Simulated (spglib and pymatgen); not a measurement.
The cell below is in an arbitrary setting: basis, origin, orientation and order of atoms are not standard.

```yaml
crystal:
  lattice:
    - [-1.88349, 4.25268, 0.81996]
    - [1.90729, 3.15175, -11.96518]
    - [-1.67961, 3.17599, -6.72887]
  atoms:
    - { symbol: Ga, position: [0.69306, 0.12061, 0.18005] }
    - { symbol: Si, position: [0.31825, 0.87099, 0.92967] }
    - { symbol: Sr, position: [0.39390, 0.52229, 0.77837] }
    - { symbol: Sr, position: [0.61344, 0.46137, 0.33929] }
```

Question: What is the symmetry of this crystal? Give space group, standard cell and sites.

Answer: Orthorhombic, point group mm2, Pearson symbol oS8; the primitive cell holds 4 atoms. Sites, in one of the equivalent choices of origin:

Space group Amm2 (No. 38); a = 4.231 Å, b = 4.723 Å, c = 11.783 Å, α = 90.00°, β = 90.00°, γ = 90.00°

| atom | site | symmetry | x | y | z |
|---|---|---|---|---|---|
| Sr | 2b | mm2 | 0.5000 | 0.5000 | 0.1392 |
| Sr | 2a | mm2 | 0.0000 | 0.0000 | 0.3588 |
| Ga | 2b | mm2 | 0.5000 | 0.5000 | 0.4384 |
| Si | 2a | mm2 | 0.0000 | 0.0000 | 0.0636 |

The structure is the DFT-relaxed one (GGA, GGA+U or r2SCAN) of Materials Project entry mp-1218812. By spglib and pymatgen, symprec 0.01 Å.
